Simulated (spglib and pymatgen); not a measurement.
Given:

```yaml
crystal:
  lattice:
    - [7.54455, 0.00000, 0.00000]
    - [-3.77228, 6.53377, 0.00000]
    - [0.00000, 0.00000, 4.01278]
  atoms:
    - { symbol: Gd, position: [0.66667, 0.33333, 0.00000] }
    - { symbol: Gd, position: [0.33333, 0.66667, 0.00000] }
    - { symbol: Zn, position: [0.28577, 0.28577, 0.50000] }
    - { symbol: Zn, position: [0.00000, 0.71423, 0.50000] }
    - { symbol: Zn, position: [0.71423, 0.00000, 0.50000] }
    - { symbol: Zn, position: [0.19013, 0.00000, 0.00000] }
    - { symbol: Zn, position: [0.80987, 0.80987, 0.00000] }
    - { symbol: Zn, position: [0.00000, 0.19013, 0.00000] }
    - { symbol: Ge, position: [0.38613, 0.00000, 0.50000] }
    - { symbol: Ge, position: [0.61387, 0.61387, 0.50000] }
    - { symbol: Ge, position: [0.00000, 0.38613, 0.50000] }
```

Question: Determine the space group and list the independent atoms.

Answer: Hexagonal, point group -6m2, Pearson symbol hP11; the primitive cell holds 11 atoms. Sites, in one of the equivalent choices of origin:

Space group P-62m (No. 189); a = b = 7.5446 Å, c = 4.0128 Å, α = β = 90.00°, γ = 120.00°

```
atom  site  symmetry       x       y       z
----  ----  --------  ------  ------  ------
Gd      2c      -6..  0.3333  0.6667  0.0000
Zn      3g       m2m  0.2858  0.2858  0.5000
Zn      3f       m2m  0.0000  0.1901  0.0000
Ge      3g       m2m  0.6139  0.6139  0.5000
```

The structure is the DFT-relaxed one (GGA, GGA+U or r2SCAN) of Materials Project entry mp-582406. Worked out with spglib and pymatgen to 0.01 Å.
